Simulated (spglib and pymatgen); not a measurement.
Film: K2GeAs2, Ibam (No. 72), a = 7.0289 Å, b = 13.4132 Å, c = 6.5725 Å, α = β = γ = 90.00°.

Substrate: ZnO, P6₃mc (No. 186), a = b = 3.2373 Å, c = 5.2221 Å, α = β = 90.00°, γ = 120.00°; face (100).

**Question.** How well do low-index faces of K2GeAs2 match ZnO (100)? Give a small common cell within about 3 % in length and 1 % in angle.

**Answer.** One answer among several that fit: lattice matching after Zur and McGill, cells up to 250 Å², about 3 % in length and 1 % in angle, strain as put on the film; geometry alone, chemistry at the interface ignored.

```json
[
 {"film face": "(100)", "film meshes": "2", "substrate meshes": "10", "area (Å²)": "169.1", "side 1 (Å)": "6.47", "side 2 (Å)": "26.11", "angle (°)": "90.0", "strain 1 (%)": "-1.5", "strain 2 (%)": "-2.7"},
 {"film face": "(010)", "film meshes": "3", "substrate meshes": "8", "area (Å²)": "135.2", "side 1 (Å)": "6.47", "side 2 (Å)": "20.89", "angle (°)": "90.0", "strain 1 (%)": "-1.5", "strain 2 (%)": "-0.9"},
 {"film face": "(001)", "film meshes": "none", "substrate meshes": "–", "area (Å²)": "–", "side 1 (Å)": "–", "side 2 (Å)": "–", "angle (°)": "–", "strain 1 (%)": "–", "strain 2 (%)": "–"},
 {"film face": "(110)", "film meshes": "4", "substrate meshes": "12", "area (Å²)": "202.9", "side 1 (Å)": "12.29", "side 2 (Å)": "17.01", "angle (°)": "76.1", "strain 1 (%)": "-1.1", "strain 2 (%)": "+3.0"}
]
```

ZnO: Structure: Materials Project mp-2133, relaxed with DFT.

Coordinates from mp-8930 of the Materials Project (computed, not measured). By spglib and pymatgen, symprec 0.01 Å.
